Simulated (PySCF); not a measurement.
Gas-phase reaction: trisilylamine + 2 NH2 → 3 H2SiNH + 4 H

Computed with PySCF and rigid-rotor harmonic-oscillator thermochemistry at 1 bar. † marks an energy on the PBE0/def2-TZVP geometry and frequencies; other levels use their own. CCSD(T) freezes the core. 6-31G* has spherical d functions here. Open shells (unrestricted): NH2 (multiplicity 2), H (multiplicity 2); the rest are closed-shell singlets. H2SiNH: computed as isolated molecules; such fragments, hydroxides, amides, oligomers or adducts are transient or little studied in the gas. CCSD(T) isn't extrapolated to the basis-set limit. Warning, large T1 diagnostic: H2SiNH (CCSD(T)/def2-SVP†).

r2SCAN/def2-TZVP† gives ΔH°(298 K) = 1086 kJ.

What do PBE0/def2-SVP†, CCSD(T)/def2-SVP†, HF/6-31G* give?

PBE0/def2-SVP†: 1079 kJ; CCSD(T)/def2-SVP†: 1066 kJ; HF/6-31G*: 1127 kJ. For scale, ΔH°(298 K) is 1086 kJ at this level, 1084 kJ at ωB97M-V/def2-TZVP†, and runs from 983 to 1127 kJ over the 17 levels computed.
